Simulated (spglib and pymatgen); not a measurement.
The cell below is in an arbitrary setting: basis, origin, orientation and order of atoms are not standard.

```
CeSiGeRh2
1.0
   -2.06745    -2.06745    15.45650
   -2.06745     2.06745     5.15216
   -2.06745     2.06745    -5.15216
Ce Ge Rh Si
1 1 2 1
Direct
  0.12195   0.60852   0.77057
  0.12195   0.22827   0.15082
  0.62195   0.86493   0.01416
  0.62195   0.36493   0.51416
  0.12195   0.98229   0.39680
```

Question: Determine the space group and list the independent atoms.

Answer: Tetragonal, point group 4mm, Pearson symbol tI10; the primitive cell holds 5 atoms. Sites, in one of the equivalent choices of origin:

Space group I4mm (No. 107); a = b = 4.135 Å, c = 10.304 Å, α = β = γ = 90.00°

```csv
atom,site,symmetry,x,y,z
Ce,2a,4mm,0.0000,0.0000,0.9987
Si,2a,4mm,0.0000,0.0000,0.3725
Ge,2a,4mm,0.0000,0.0000,0.6185
Rh,4b,2mm.,0.0000,0.5000,0.2551
```

The structure is the DFT-relaxed one (GGA, GGA+U or r2SCAN) of Materials Project entry mp-1226517. By spglib and pymatgen, symprec 0.01 Å.
